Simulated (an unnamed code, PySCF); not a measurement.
Potential energy curve for BrCl, singlet.

Levels: RMP2/3-21G = restricted MP2 (frozen core)/3-21G (PySCF 2.14.0); UMP2/3-21G = unrestricted MP2 (frozen core)/3-21G run with PySCF; RKS-M06-2X/6-31G* = PySCF 2.14.0 with restricted M06-2X/6-31G*, spherical d; MRCISD+Q = unnamed code with FIC MRCISD+Q on CASSCF(14,8)/cc-pVTZ, cores with 3d frozen.

Energies relative to the lowest point of each curve near equilibrium, in mEh; the last columns give the difference from MRCISD+Q:

```
R / Å  RMP2/3-21G  UMP2/3-21G  RKS-M06-2X/6-31G*  MRCISD+Q  RMP2/3-21G − MRCISD+Q  UMP2/3-21G − MRCISD+Q  RKS-M06-2X/6-31G* − MRCISD+Q
-----  ----------  ----------  -----------------  --------  ---------------------  ---------------------  ----------------------------
1.71        252.6       250.6              139.4     139.8                  112.8                  110.8                          -0.4
1.81        155.7       153.7               69.6      70.5                   85.2                   83.2                          -0.9
1.93         80.9        78.9               23.8      24.7                   56.1                   54.1                          -0.9
2.00         51.9        49.9                9.9      10.6                   41.3                   39.3                          -0.7
2.08         28.6        26.6                1.9       2.2                   26.4                   24.4                          -0.3
2.13         18.2        16.2                0.0       0.0                   18.2                   16.2                           0.0
2.24          4.5         2.5                2.0       1.1                    3.5                    1.4                           0.9
2.28          2.0         0.0                4.3       2.9                   -0.9                   -2.9                           1.3
2.35          0.0         5.3                9.5       7.3                   -7.3                   -2.0                           2.2
2.47          2.0        15.9               21.4      17.0                  -15.1                   -1.2                           4.3
2.66         13.3        25.8               43.3      33.9                  -20.6                   -8.1                           9.4
2.89         31.9        32.2               70.3      51.4                  -19.5                  -19.2                          18.9
3.16         52.1        36.1               98.2      64.8                  -12.7                  -28.7                          33.4
3.53         70.1        38.0              127.1      73.3                   -3.1                  -35.2                          53.9
3.88         75.7        38.3              145.8      76.0                   -0.3                  -37.7                          69.8
4.24         71.7        38.7              159.0      76.9                   -5.2                  -38.2                          82.1
4.78         54.5        39.1              171.6      77.2                  -22.7                  -38.1                          94.4
5.21         36.2        39.2              177.5      77.2                  -41.0                  -38.0                         100.2
5.78          9.9        39.3              182.3      77.2                  -67.4                  -37.9                         105.1
6.30        -14.7        39.3              185.2      77.2                  -91.9                  -37.9                         108.0
7.52        -73.7        39.3              189.6      77.2                 -150.9                  -37.8                         112.4
8.61       -128.0        39.3              192.1      77.2                 -205.1                  -37.8                         115.0
```

RMP2/3-21G is furthest from MRCISD+Q at 8.61 (-205.1 mEh, below); its mean absolute difference over the points is 45.8 mEh.

UMP2/3-21G is furthest from MRCISD+Q at 1.71 (110.8 mEh, above); its mean absolute difference over the points is 33.2 mEh.

RKS-M06-2X/6-31G* is furthest from MRCISD+Q at 8.61 (115.0 mEh, above); its mean absolute difference over the points is 41.6 mEh.

The restricted form behind RMP2/3-21G, RKS-M06-2X/6-31G* keeps the bonding electrons paired and can't separate into open-shell fragments. The unrestricted determinant behind UMP2/3-21G is spin-contaminated at 2.35 to 8.61 Å (<S²> up to 1.0, against 0.00 for a pure singlet).
